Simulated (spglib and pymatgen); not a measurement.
```
YCu(WO4)2
1.0
    5.07384     0.00000     0.00000
    0.00000     6.07514     0.00000
   -4.52695     0.00000    10.06404
Y Cu W O
2 2 4 16
Cartesian
  1.40518   4.04106   2.51601
 -0.85829   2.03408   7.54803
 -1.13174   1.64302   2.51601
 -3.39521   4.43212   7.54803
  1.27391   1.01315   0.13395
 -0.72702   5.06199   9.93008
  1.53645   1.01315   4.89807
 -0.98956   5.06199   5.16597
  2.26714   2.16141   3.64600
 -1.72025   3.91373   6.41804
  0.54323   2.16141   1.38602
  0.00366   3.91373   8.67802
 -2.30087   5.54514   8.95437
  2.84777   0.53000   1.10966
  0.58429   5.54514   6.14168
 -0.03740   0.53000   3.92236
 -0.31829   3.88949   3.93544
  0.86518   2.18565   6.12859
  3.12865   3.88949   1.09658
 -2.58176   2.18565   8.96746
  2.43982   5.38324   4.06657
 -1.89293   0.69190   5.99746
  0.37054   5.38324   0.96544
  0.17635   0.69190   9.09859
```

### Question
Compute the reciprocal basis b1, b2, b3 (a_i·b_j = 2π δ_ij).

### Answer
rows in 1/Å:
```
1.2383  0.0000  0.5570
0.0000  1.0342  0.0000
0.0000  0.0000  0.6243
```

Zone volume 0.7996 Å⁻³.

### Question
How many irreducible k-points remain of a Γ-centred 7×6×4 mesh, with time reversal?

### Answer
60 of 168.

The structure is the DFT-relaxed one (GGA, GGA+U or r2SCAN) of Materials Project entry mp-17192. Analysis: spglib and pymatgen, 0.01 Å.
